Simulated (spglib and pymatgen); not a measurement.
This cell was written in a non-standard basis with a shifted origin.

```
Dy3AlCoS7
1.0
    5.74956    -6.51329     7.32676
   -9.76251    -0.98065     5.73529
   15.88156    -6.25236    -4.51193
Al Co Dy S
2 2 6 14
Direct
  0.87278   0.21848   0.57143
  0.70612   0.38515   0.07143
  0.11884   0.97243   0.99204
  0.61884   0.47243   0.49204
  0.19058   0.30196   0.54678
  0.59186   0.02125   0.66734
  0.83890   0.73052   0.12366
  0.24018   0.44981   0.24422
  0.11370   0.05444   0.22238
  0.31706   0.69733   0.56862
  0.71192   0.43651   0.97248
  0.49683   0.24130   0.39118
  0.78544   0.69960   0.80909
  0.08944   0.68634   0.92883
  0.10570   0.59179   0.52153
  0.45918   0.66973   0.78196
  0.76909   0.65879   0.25192
  0.14370   0.26305   0.05979
  0.51018   0.58108   0.93403
  0.12205   0.63260   0.07870
  0.34352   0.74775   0.43403
  0.77396   0.27966   0.20666
  0.73631   0.70809   0.59744
  0.17922   0.85488   0.35814
```

Reduce this cell to its standard setting and name the space group.

Hexagonal, point group 6, Pearson symbol hP24; the primitive cell holds 24 atoms. Sites, in one of the equivalent choices of origin:

Space group P6₃ (No. 173); a = b = 9.5528 Å, c = 6.1568 Å, α = β = 90.00°, γ = 120.00°

```
atom  site  symmetry       x       y       z
----  ----  --------  ------  ------  ------
Dy      6c         1  0.2252  0.3735  0.2754
Al      2b       3..  0.6667  0.3333  0.3494
Co      2a       3..  0.0000  0.0000  0.4288
S       6c         1  0.2229  0.0926  0.1765
S       6c         1  0.0899  0.5164  0.0055
S       2b       3..  0.3333  0.6667  0.4868
```

The structure is the DFT-relaxed one (GGA, GGA+U or r2SCAN) of Materials Project entry mp-1191595. (spglib and pymatgen; tolerance 0.01 Å.)
